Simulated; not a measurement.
# Ga2Ag (built on the sites of a database entry of Al2Cu): following an unstable mode

Which phase does Ga2Ag (built on the sites of a database entry of Al2Cu) fall into along its unstable mode, and how much energy does it gain?

Program: an electronic-structure code. Level of theory: DFT PBEsol, scalar-relativistic, plane waves, PAW. Results are calculated unless marked as measured.

The structure was built from a prototype and need not be the compound's stable phase.

### 1. The starting structure

The structure is tetragonal, space group P4/mmm (No. 123). Conventional cell: a = 3.747 Å, b = 3.747 Å, c = 4.055 Å, α = 90.00°, β = 90.00°, γ = 90.00°. Nearest to Ga lie 4 Ga at 2.65 Å and 4 Ag at 2.76 Å. Nearest to Ag lie 8 Ga at 2.76 Å. Farther neighbours are not listed.

### 2. The dispersion

The cell comes from relaxations at this level that are not shown. Stability and thermal properties need the whole zone. Linear response on a 2×2×2 q mesh gives force constants as far as a supercell of that size would.

Input file input.yaml:

```yaml
crystal:
  lattice:
    - [3.7472114224, 0.0, 0.0]
    - [0.0, 3.7472114224, 0.0]
    - [0.0, 0.0, 4.0549705113]
  atoms:
    - { symbol: Ga, position: [0.5, 0.0, 0.5] }
    - { symbol: Ga, position: [0.0, 0.5, 0.5] }
    - { symbol: Ag, position: [0.0, 0.0, 0.0] }
kpoints:
  mp_grid: { grid: [12, 12, 16] }
hamiltonian:
  xc: pbesol
scf:
  occupations: { method: methfessel_paxton, width: 0.2 }
output:
  eigenvalues: true
phonons:
  method: dfpt
  qmesh: [2, 2, 2]
  temperatures: { t_max: 1000, t_step: 50 }
  qpath:
    path:
      - [[0.0, 0.0, 0.0], [0.0, 0.5, 0.0], [0.5, 0.5, 0.0], [0.0, 0.0, 0.0], [0.0, 0.0, 0.5], [0.0, 0.5, 0.5], [0.5, 0.5, 0.5], [0.0, 0.0, 0.5]]
      - [[0.0, 0.5, 0.0], [0.0, 0.5, 0.5]]
      - [[0.5, 0.5, 0.0], [0.5, 0.5, 0.5]]
    npoints: 10
```

The run is started by

```bash
$ dft run input.yaml --threads 8 --pin off --max-ram 14336MiB --backend cpu --events-out ev --progress --plain --runs-dir out
```

Numbers of over 12 decimals in the logs are rounded to 6 here.

The program printed:

```text
Engine: dft, x86_64-unknown-linux-gnu
Pseudopotentials: kind: paw
Pseudopotential: Ga, paw, valence charge 13, recommended cutoff 420 eV (normal), Ga.paw
Pseudopotential: Ag, paw, valence charge 19, recommended cutoff 420 eV (normal), Ag.paw
Functional definition: PBEsol
  exchange = pbesol_x
  correlation = pbesol_c
Crystal: 3 atoms, lattice volume = 56.938 Å³
Basis set: ecut = 420 eV, 1101 PW (Γ), exchange–correlation on 54×54×60 points (8 copies of the dense FFT grid, shifted against one another)
Bands: 27, of which v1, the nominal top of the filled ones, is band 23 counted from 1 (22 counted from 0)
Symmetry: 16 space group operations
k-points: 252 of 2304
Non-local potential: Ga, projectors of the file, l = 0: 2, l = 1: 2, l = 2: 3, l = 3: 1
Non-local potential: Ag, projectors of the file, l = 0: 3, l = 1: 2, l = 2: 2, l = 3: 1
PAW form: soft (Blöchl's): semilocal exchange-correlation on the pseudo side does not see the compensation charge
PAW frozen core: Ga, regenerated for the run's functional, and the local potential with it (the file was generated under x = pbe(κ = 0.804, μ = 0.219515), c = pbe(β = 0.066725))
PAW frozen core: Ag, regenerated for the run's functional, and the local potential with it (the file was generated under x = pbe(κ = 0.804, μ = 0.219515), c = pbe(β = 0.066725))
PAW one-centre angular grid: Ga, 590 points (default); XC on 64 Gauss nodes
PAW one-centre angular grid: Ag, 590 points (default); XC on 64 Gauss nodes
Initial density: superposition of atomic densities (neutral atoms: chi_scale 0, normalization atom), corrected by the library's trained network
Initial wavefunctions: pseudopotential atomic-orbital guess
Functional: x = pbesol(κ = 0.804, μ = 0.123457), c = pbesol(β = 0.046)
SCF iter   1: F=—  HF=-15008.280640 eV  |F-HF|=—  |Δ(HF+E_count)|=         —  Δρ=5.87e-3  dr2=1.92e-2  ethr=1.77e-3  ⟨swp⟩=4.5  Hψ=23765  notcnv=0
preconditioner: auto → LDOS  [metal: Δε(μ)=0.030 eV  Ē_g=14.144 eV  σ=0.200 eV  W_gap=0.13  n_scr=18 (ndim 8)  ℏωp=29.9 eV  f_vac=0.038  D(μ)=0.99/eV (n_scr^D=6)  β→1.0]
SCF iter   2: F=—  HF=-15008.285102 eV  |F-HF|=—  |Δ(HF+E_count)|=   4.46e-3  S|Δr|=    0.00e0  Δρ=7.65e-3  dr2=2.71e-2  ethr=4.26e-5  ⟨swp⟩=2.0  Hψ=14506  notcnv=0
SCF iter   3: F=—  HF=-15008.275904 eV  |F-HF|=—  |Δ(HF+E_count)|=   9.20e-3  S|Δr|=    0.00e0  Δρ=5.70e-4  dr2=1.00e-4  ethr=4.26e-5  ⟨swp⟩=2.0  Hψ=12384  notcnv=0
SCF iter   4: F=—  HF=-15008.275843 eV  |F-HF|=—  |Δ(HF+E_count)|=   6.13e-5  S|Δr|=    0.00e0  Δρ=2.60e-4  dr2=2.79e-5  ethr=2.23e-7  ⟨swp⟩=2.0  Hψ=11477  notcnv=0
SCF iter   5: F=—  HF=-15008.275822 eV  |F-HF|=—  |Δ(HF+E_count)|=   2.09e-5  S|Δr|=    0.00e0  Δρ=2.62e-5  dr2=3.38e-7  ethr=6.19e-8  ⟨swp⟩=2.0  Hψ=11402  notcnv=0
SCF iter   6: F=—  HF=-15008.275818 eV  |F-HF|=—  |Δ(HF+E_count)|=   4.04e-6  S|Δr|=    0.00e0  Δρ=3.74e-6  dr2=6.80e-9  ethr=7.52e-10  ⟨swp⟩=2.0  Hψ=11871  notcnv=0
SCF iter   7: F=—  HF=-15008.275818 eV  |F-HF|=—  |Δ(HF+E_count)|=   1.62e-9  S|Δr|=    0.00e0  Δρ=4.27e-7  dr2=6.19e-11  ethr=1.51e-11  ⟨swp⟩=2.0  Hψ=11934  notcnv=0
SCF iter   8: F=-15008.275818 eV  HF=-15008.275818 eV  |F-HF|=0.00e0  |Δ(HF+E_count)|=  5.09e-11  S|Δr|=    0.00e0  Δρ=2.39e-8  dr2=3.20e-13  ethr=1.00e-12  ⟨swp⟩=6.5  Hψ=32103  notcnv=0
SCF 1 converged in 8 iterations: F = -15008.275818 eV  dr2 = 3.20e-13
  greatest PAW one-centre occupation: 1.001 electrons in one spin orbital (limit 2), on the Ag atom at site 2 (counted from 0), in its partial waves of l = 0
phonons: the bands overlap, so this run is a metal and interpolates without the dipole-dipole term. If the crystal is really an insulator or semiconductor, its LO-TO splitting is missing
NSCF: frozen V_eff on 252 k-points
NSCF: frozen V_eff on 441 k-points
DFPT response loops at q = (0, 0, 0) (fractional): preconditioner auto → Kerker (q_TF=auto, 2.623 Å⁻¹) (partly filled bands, converged f_vac=0.037); β = 1.00, the filter's whole step (`scf.mixing.beta` (0.50) is not read by the response loops under this deck's `scf.mixing.preconditioner`; to damp them name `kerker` or `kerker_dos`, under which they read `scf.mixing.beta`, and type it under 1.00, their step now; both keys bind the ground state too); Broyden in place of MSR1
NSCF: frozen V_eff on 882 k-points
DFPT response loops at q = (0, 0, -0.5) (fractional): mixed as the last ones told, above
NSCF: frozen V_eff on 882 k-points
DFPT response loops at q = (0, -0.5, 0) (fractional): mixed as the last ones told, above
NSCF: frozen V_eff on 882 k-points
DFPT response loops at q = (0, -0.5, -0.5) (fractional): mixed as the last ones told, above
NSCF: frozen V_eff on 882 k-points
DFPT response loops at q = (-0.5, -0.5, 0) (fractional): mixed as the last ones told, above
NSCF: frozen V_eff on 882 k-points
DFPT response loops at q = (-0.5, -0.5, -0.5) (fractional): mixed as the last ones told, above
SCF converged after 8 iterations
Stability not checked: this state was not tested for a lower state beside it, because cold or Methfessel-Paxton smearing, or corrected tetrahedra, fill the levels in a way that the test cannot read (fill_not_monotonic; see scf.lower_state_search)
Free energy (F): -15008.275818 eV
Harris-Foulkes:  -15008.275818 eV  (|F-HF|=0.00e0)
Internal energy: -15008.278035 eV  (E = F + TS)
E sigma→0 (E₀):  -15008.276372 eV
Entropy (-TS):   0.002217 eV (0.739 meV/atom)
Fermi energy:    11.227465 eV
--- Per-component energies (eV) ---
  E_band       = -391.418952
  E_kinetic    = 758.477485
  E_local      = -6439.437681  (includes V_loc(G=0)·N_el)
  E_nonlocal   = 929.584515
  E_hartree    = 2967.989738
  E_xc         = -321.701089
  E_vxc        = -351.606092  (∫ρ·V_xc dr)
  E_paw        = -7727.990596  (= ΣΔE_a)
  E_vpaw       = -1224.416718  (= ΣTr[D̂ρ^β])
  E_aug_tail   = 0.000076  (compensation charges beyond the density's cutoff)
  E_ewald      = -5177.249177
  E_core_change = 2.048695  (= ΣΔE_core)
  E_smearing   = 0.002217  (= −TS)
  E_closure    = 0.000000  (closes the sum)
  Σ components = -15008.275818   (vs F -15008.275818, Δ=0.00e0)
--- Band table (eV; the first three rows and the last of 252) ---
  k-point 0: bands = [... 19 lower, 6.7668, 10.3687, 10.9659, 10.9659, 12.7559, 13.4756, 16.8128, 18.3384]
  k-point 1: bands = [... 19 lower, 6.7668, 10.0306, 11.0292, 11.0292, 12.7404, 13.8577, 16.8455, 18.2830]
  k-point 2: bands = [... 19 lower, 6.7668, 9.3065, 11.2110, 11.2110, 12.6957, 14.6856, 16.9732, 18.1353]
  k-point 251: bands = [... 19 lower, 7.2461, 8.5006, 9.4229, 9.4229, 10.5268, 10.5268, 12.0619, 15.8237]
--- Phonons (Γ-DFPT): 5 representative perturbations + reference (Σ response iterations 15) ---
  ASR residual: 7.681e-5 → 0.000e0 eV/Å²; symmetrization residual: 1.657e-5 eV/Å²
  ASR residual per site (eV/Å²): 1.29e-5 1.29e-5 7.68e-5
  Γ frequencies (cm⁻¹): 0.00 0.00 0.00 76.26 76.26 77.34 163.79 195.58 195.58
--- Phonons (arbitrary-q DFPT): 6 irreducible q on the 2×2×2 mesh ---
  q = [0.0000, 0.0000, 0.0000] (star 1, of the zone-centre solve; hermiticity 5.07e-6, symmetrization 5.75e-12): -0.00 0.00 0.00 76.26 76.26 77.34 163.79 195.58 195.58
  q = [0.0000, 0.0000, -0.5000] (star 1, 5 solved perturbations in 2016 linear systems a pass and spin channel, the states on 441 of 2304 k-point pairs; hermiticity 5.10e-7, symmetrization 1.11e-11): 53.47 53.47 70.07 70.07 71.83 126.40 127.87 182.86 182.86
  q = [0.0000, -0.5000, 0.0000] (star 2, 9 solved perturbations on 441 of 2304 k-point pairs; hermiticity 5.86e-6, symmetrization 1.26e-13): 50.44 50.59 51.39 87.16 106.50 110.13 146.22 155.18 157.10
  q = [0.0000, -0.5000, -0.5000] (star 2, 9 solved perturbations on 441 of 2304 k-point pairs; hermiticity 4.36e-6, symmetrization 2.22e-13): -47.60 59.03 90.00 106.89 109.01 114.32 126.25 142.58 184.87
  q = [-0.5000, -0.5000, 0.0000] (star 1, 5 solved perturbations in 2016 linear systems a pass and spin channel, the states on 441 of 2304 k-point pairs; hermiticity 1.11e-13, symmetrization 5.07e-12): -36.00 60.60 60.60 83.99 83.99 94.86 119.25 186.05 225.66
  q = [-0.5000, -0.5000, -0.5000] (star 1, 5 solved perturbations in 2016 linear systems a pass and spin channel, the states on 441 of 2304 k-point pairs; hermiticity 1.04e-6, symmetrization 9.58e-12): -39.40 -39.40 -33.57 96.73 97.92 122.45 122.45 186.50 238.75
  sum rule: each row above includes the acoustic sum rule's correction from the zone centre's row sums; it moved no ω² by more than (0.44 cm⁻¹)²
  mesh force constants: q→R imaginary residual 1.82e-17; ASR residual 7.681e-5 → 0.000e0 eV/Å²; symmetrization residual 7.105e-15 eV/Å²
  interpolated dispersion: 93 rows × 9 modes
  density of states and harmonic sums: on the 18×18×16 q-mesh, interpolated from the force constants of a 2×2×2 supercell (no non-analytic term)
  largest difference from the sums on the solved wave vectors: F 1.99e-1 eV, S 2.44e-4 and C_V 5.14e-5 eV/K
  zero-point energy: 0.055510 eV/cell   skipped modes (ω ≤ 0): 317, of them read as no rigid motion or as one in doubt: 314 (5.949e-1 modes/cell left out, lowest -47.60 cm⁻¹)   left out of the sums: 6.62e-2 of the cell's modes: C_V's classical limit lies that fraction below 3 k_B per atom; for a crystal, a wire or a layer, F and S can be off by more, and a phonons.interpolated_qmesh denser along its periods is the remedy for the sampling
```

Elapsed: 3.5 min, on 8 threads of Intel Xeon Platinum 8488C (Sapphire Rapids), shared host; peak memory 2.1 GiB; 26 min of CPU time.

Numbers from this step:

```
volume per atom                                         : 18.98 Å³
gap on the k-mesh                                       : 0 eV
sum-rule residual before enforcement                    : 7.68e-5 eV/Å²
lowest frequency on the path                            : -47.60 cm⁻¹
point group                                             : 4/mmm
highest frequency on the path or at a solved wavevector : 238.8 cm⁻¹
highest optical mode at the zone centre (no LO-TO term) : 195.6 cm⁻¹
lowest optical zone-centre mode                         : 76.26 cm⁻¹
lowest mode on the q mesh (acoustic modes at Γ apart)   : -47.6 cm⁻¹
```

Frequencies (cm⁻¹) solved at each irreducible wavevector; negative means imaginary. Frequencies by wavevector, by row:

```csv
q in reciprocal lattice units,star,mode 1,mode 2,mode 3,mode 4,mode 5,mode 6,mode 7,mode 8,mode 9
0 0 0,1,0,0,0,76.3,76.3,77.3,163.8,195.6,195.6
0 0 -0.5,1,53.5,53.5,70.1,70.1,71.8,126.4,127.9,182.9,182.9
0 -0.5 0,2,50.4,50.6,51.4,87.2,106.5,110.1,146.2,155.2,157.1
0 -0.5 -0.5,2,-47.6,59,90,106.9,109,114.3,126.2,142.6,184.9
-0.5 -0.5 0,1,-36,60.6,60.6,84,84,94.9,119.2,186.1,225.7
-0.5 -0.5 -0.5,1,-39.4,-39.4,-33.6,96.7,97.9,122.5,122.5,186.5,238.8
```

Interpolated from a 2×2×2 q mesh, rough between the solved points. The phonon branches at the labelled points (cm⁻¹):

```csv
point,branch 1,branch 2,branch 3,branch 4,branch 5,branch 6,branch 7,branch 8,branch 9
Γ,0,0,0,76,76,77,164,196,196
halfway,35,37,51,79,82,85,156,180,181
X,50,51,51,87,106,110,146,155,157
halfway,27,52,63,65,86,114,136,164,204
M,-36,61,61,84,84,95,119,186,226
halfway,-18,51,54,58,83,136,144,147,201
Γ,0,0,0,76,76,77,164,196,196
halfway,36,36,73,74,74,75,156,190,190
Z,54,54,70,70,72,126,128,183,183
halfway,11,65,72,76,98,122,128,168,184
R,-48,59,90,107,109,114,126,143,185
halfway,-44,29,43,94,113,116,124,165,218
A,-39,-39,-34,97,98,122,122,186,239
halfway,-17,30,38,98,110,126,136,146,207
Z,54,54,70,70,72,126,128,183,183
jump to X,50,51,51,87,106,110,146,155,157
halfway,-25,54,70,107,107,117,126,149,176
R,-48,59,90,107,109,114,126,143,185
jump to M,-36,61,61,84,84,95,119,186,226
halfway,-35,9,9,96,108,110,110,186,233
A,-39,-39,-34,97,98,122,122,186,239
```

The phonon branches as a text plot (rows in cm⁻¹):

```
    233 |                                   ****            *****
    221 |          ****                    *    **
    209 |        **    *                  *       *
    197 |*              *******          *         *
    185 | **    *  ***     *   **********    ***    **    *******
    173 |   *     *   **  *         **     **   *   *   **
    161 |*** *** *       *******      *   *      * *  **
    149 |   *****       **      *      *          *   *****
    137 |       ***    **        *      **        *    *   *
    125 |      **  * **           ********************  ****    *
    114 |     *  ** *  * *       *    ******    ***   **********
    102 |    ***   * **   *     *    ****  *********  ****** ****
     90 |   ************   *        * ******       ** **  ****
     78 |****   *  * ** ************ **              *   *
     66 |        *******  **     ******             **  *
     54 |   ******** ******      ***   ****        **********
     42 |  **   *        * *  * *         *       **  **
     30 | **     *        *    *    *      *      *          *
     18 |**                ****                  *
      6 |*                  **       *     *    *       *     *
     -6 |         *         *               *
    -18 |              *****                   ** *
    -30 |          * **                     ******       *   ****
    -42 |           *                 **********          ***   *
         Γ    X     M       Γ     Z     R    A       Z|X  R|M   A
```

Symmetry leaves 6 wavevectors to solve. The lowest mode among them, the acoustic zeros apart, lies at q = (0, -0.5, -0.5) and is imaginary, 47.6i cm⁻¹, so the energy falls along it.

### 3. The mode frozen in, largest atomic shift 0 Å

The mode followed lies at q = (-0.5, -0.5, -0.5) with frequency 39.4i cm⁻¹ and is 2-fold degenerate, one of the unstable modes though not the softest. At small amplitude the distorted cell has space group no. 74 by a symmetry search on the positions. The undistorted cell that holds it gives the zero of energy on the same k mesh.

System of this step: Ga2Ag (built on the sites of a database entry of Al2Cu). It takes space group P4/mmm (No. 123, tetragonal). Conventional cell: a = 3.747 Å, b = 3.747 Å, c = 4.055 Å, α = 90.00°, β = 90.00°, γ = 90.00°. Nearest to Ga lie 4 Ga at 2.65 Å and 4 Ag at 2.76 Å. Nearest to Ag lie 8 Ga at 2.76 Å. Farther neighbours are not listed.

Input file input.yaml:

```yaml
crystal:
  lattice:
    - [-3.7472114224, -3.7472114224, 0.0]
    - [-3.7472114224, 3.7472114224, 0.0]
    - [-3.7472114224, 0.0, -4.0549705113]
  atoms:
    - { symbol: Ga, position: [0.5, 0.5, 0.5] }
    - { symbol: Ga, position: [0.0, 0.0, 0.5] }
    - { symbol: Ga, position: [0.0, 0.5, 0.5] }
    - { symbol: Ga, position: [0.5, 0.0, 0.5] }
    - { symbol: Ag, position: [0.5, 0.5, 0.0] }
    - { symbol: Ag, position: [1.0, 1.0, 0.0] }
kpoints:
  mp_grid: { grid: [10, 10, 10] }
hamiltonian:
  xc: pbesol
scf:
  occupations: { method: methfessel_paxton, width: 0.2 }
output:
  forces: true
  stress: true
  eigenvalues: true
```

The program printed:

```text
[...]
Crystal: 6 atoms, lattice volume = 113.876 Å³
Basis set: ecut = 420 eV, 2229 PW (Γ), exchange–correlation on 72×72×80 points (8 copies of the dense FFT grid, shifted against one another)
Bands: 54, of which v1, the nominal top of the filled ones, is band 45 counted from 1 (44 counted from 0)
Symmetry: 32 space group operations
[...]
k-points: 102 of 1000
[...]
k-point 0: bands = [... 41 lower, 9.4231, 9.4231, 10.3692, 10.5273, 10.5273, 10.9657, 10.9657, 12.0630, ... 5 higher]
  k-point 1: bands = [... 41 lower, 8.8075, 8.8075, 9.6175, 11.1249, 11.1249, 11.2663, 11.2663, 12.3502, ... 5 higher]
  k-point 2: bands = [... 41 lower, 7.9526, 8.3447, 8.6894, 11.5541, 11.5541, 12.4899, 12.4899, 12.6119, ... 5 higher]
  k-point 101: bands = [... 41 lower, 7.0656, 9.7405, 10.8117, 11.0431, 12.3657, 14.2433, 14.9144, 15.1299, ... 5 higher]
[key lines of the parts left out:]
SCF converged after 6 iterations
Free energy (F): -30016.548185 eV
Fermi energy:    11.223404 eV
P = ⅓ Tr σ = 0.0112 GPa (0.112 kbar)
```

Wall time 2.6 s (8 threads); peak memory 0.93 GiB; 19 s of CPU time.

This step gave:

```
pressure                         : 0.01115 GPa
energy from the undistorted cell : 0 meV/atom
```

The run ends at a pressure of 0.01 GPa.

### 4. The mode frozen in, largest atomic shift 0.6 Å

The atoms are moved along the unstable eigenvector, the largest shift by 0.6 Å, with the cell fixed.

input.yaml, the sections that differ from step 3:

```yaml
crystal:
  lattice:
    - [-3.7472114224, -3.7472114224, 0.0]
    - [-3.7472114224, 3.7472114224, 0.0]
    - [-3.7472114224, 0.0, -4.0549705113]
  atoms:
    - { symbol: Ga, position: [0.4420392099, 0.4420392099, 0.6159215801] }
    - { symbol: Ga, position: [0.0579607901, 0.0579607901, 0.3840784199] }
    - { symbol: Ga, position: [0.0579607901, 0.5579607901, 0.3840784199] }
    - { symbol: Ga, position: [0.4420392099, -0.0579607901, 0.6159215801] }
    - { symbol: Ag, position: [0.6132212787, 0.5, 0.0] }
    - { symbol: Ag, position: [0.8867787213, 1.0, 0.0] }
# kpoints, hamiltonian, scf, output: as in step 3
```

The program printed:

```text
[...]
Crystal: 6 atoms, lattice volume = 113.876 Å³
Basis set: ecut = 420 eV, 2229 PW (Γ), exchange–correlation on 72×72×80 points (8 copies of the dense FFT grid, shifted against one another)
Bands: 54, of which v1, the nominal top of the filled ones, is band 45 counted from 1 (44 counted from 0)
Symmetry: 8 space group operations
[...]
k-points: 171 of 1000
[...]
k-point 0: bands = [... 41 lower, 9.4634, 9.6819, 9.7271, 10.4106, 10.6820, 11.2249, 12.2863, 12.2938, ... 5 higher]
  k-point 1: bands = [... 41 lower, 8.7190, 9.4334, 10.2115, 10.4308, 10.9098, 11.1317, 12.3672, 12.5237, ... 5 higher]
  k-point 2: bands = [... 41 lower, 8.2006, 8.9430, 9.1929, 11.1885, 11.5780, 12.0698, 12.5941, 13.2700, ... 5 higher]
  k-point 170: bands = [... 41 lower, 7.3787, 9.6165, 10.3922, 10.8787, 11.6133, 15.0557, 15.2113, 15.4063, ... 5 higher]
[key lines of the parts left out:]
SCF converged after 7 iterations
Free energy (F): -30016.718072 eV
Fermi energy:    11.392619 eV
P = ⅓ Tr σ = -3.1930 GPa (-31.930 kbar)
```

Elapsed: 4.7 s, on 8 threads; peak memory 1.1 GiB; 35 s of CPU time.

Numbers from this step:

* pressure: -3.193 GPa
* energy from the undistorted cell: -28.03 meV/atom

The energy, extrapolated to zero smearing, is -28.03 meV/atom against the undistorted cell.

The run ends at a pressure of -3.19 GPa, with forces up to 0.15 eV/Å.

### 5. Energy along the mode, all amplitudes (two of the runs are shown above)

An imaginary frequency means negative curvature, so the energy should fall and then rise again as anharmonic terms take over.

This step gave:

- depth at the lowest point sampled: 28.03 meV/atom
- largest atomic shift at that point: 0.6 Å

Energy from the parent against largest atomic shift:

```csv
largest atomic shift (Å),energy from the parent (meV/atom)
0.000,0
0.040,-0.275
0.080,-1.10
0.140,-3.40
0.220,-8.12
0.320,-15.0
0.450,-22.7
0.600,-28.0
```

Displacement at unit largest shift by atom:

```csv
atom,x (Å),y (Å),z (Å),size
Ga1,0.000,0.000,-0.783,0.783
Ga2,0.000,0.000,0.783,0.783
Ga3,0.000,0.000,0.783,0.783
Ga4,0.000,0.000,-0.783,0.783
Ag5,-0.707,-0.707,0.000,1.000
Ag6,0.707,0.707,0.000,1.000
```

The lowest of the steps tried is the last one, at 0.6 Å, 28.0 meV/atom below the parent; the bottom of the well need not coincide with a step.

[end of part 1 of 3]

[Logs are printed without paths, hosts, clocks, repeated set-up lines and the standing remarks that a program may print on its own settings, such as how far it seeks lower states.]

[Hosts, paths, dates, database ids (printed as entryN), source tags and the programs' standing remarks are cut or masked in the printed files.]
